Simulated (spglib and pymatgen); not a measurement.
**K(CoAs)2 in I4/mmm**

```cif
data_As4Co4K2
_chemical_formula_sum 'K2 Co4 As4'
_space_group_name_H-M_alt 'I4/mmm'
_space_group_IT_number 139
_space_group_name_Hall '-I 4 2'
_cell_length_a 3.73994
_cell_length_b 3.73994
_cell_length_c 13.63981
_cell_angle_alpha 90.000
_cell_angle_beta 90.000
_cell_angle_gamma 90.000
loop_
_atom_site_label
_atom_site_type_symbol
_atom_site_symmetry_multiplicity
_atom_site_Wyckoff_symbol
_atom_site_fract_x
_atom_site_fract_y
_atom_site_fract_z
_atom_site_occupancy
K1 K 2 a 0.00000 0.00000 0.00000 1
Co1 Co 4 d 0.00000 0.50000 0.25000 1
As1 As 4 e 0.00000 0.00000 0.34655 1
```

Problem. How many optical modes are there at Γ, of which symmetry, and which show in IR and Raman spectra?

Solution. Point group 4/mmm, 5 atoms in the primitive cell, 15 modes. Γ = A1g + B1g + 2Eg + 3A2u + 3Eu. Acoustic: A2u + Eu. IR active: 2A2u + 2Eu. Raman active: A1g + B1g + 2Eg. Silent: none. (Labels as in phonopy's character tables, standard setting.)

Structure: Materials Project mp-569408, relaxed with DFT. Worked out with spglib and pymatgen to 0.01 Å.
